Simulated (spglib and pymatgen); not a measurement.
Simulated powder pattern, Cu Kα1, λ = 1.54056 Å (kinematic, ideal powder, no thermal factors, no anomalous dispersion; the 14 strongest lines at most, above 1 %, up to 2θ = 90°):

| 2θ (°) | I/Imax (%) |
|---|---|
| 13.91 | 19 |
| 28.02 | 30 |
| 33.85 | 72 |
| 36.76 | 15 |
| 44.50 | 100 |
| 55.48 | 3.8 |
| 57.92 | 8.3 |
| 60.56 | 22 |
| 62.47 | 2.9 |
| 68.02 | 15 |
| 68.81 | 18 |
| 71.22 | 7.8 |
| 78.19 | 17 |
| 88.71 | 15 |

Pick the candidate that matches the pattern.
(A) NbVCo, Amm2 (No. 38), a = 8.0539 Å, b = 4.9288 Å, c = 8.3241 Å, α = β = γ = 90.00°
(B) Nb2AlB6, P6/mmm (No. 191), a = b = 3.0318 Å, c = 10.2702 Å, α = β = 90.00°, γ = 120.00°
(C) NbVB4, P6/mmm (No. 191), a = b = 3.0551 Å, c = 6.3630 Å, α = β = 90.00°, γ = 120.00°
(D) NbBOs, Pbam (No. 55), a = 9.1097 Å, b = 15.8469 Å, c = 3.1164 Å, α = β = γ = 90.00°

C, NbVB4, P6/mmm (No. 191), a = b = 3.0551 Å, c = 6.3630 Å, α = β = 90.00°, γ = 120.00°

Other candidates: NbBOs, DFT-relaxed, Materials Project mp-1195339; Nb2AlB6, DFT-relaxed, Materials Project mp-1220697; NbVCo, DFT-relaxed, Materials Project mp-1220522.

Structure: Materials Project mp-1220351, relaxed with DFT. (spglib and pymatgen; tolerance 0.01 Å.)
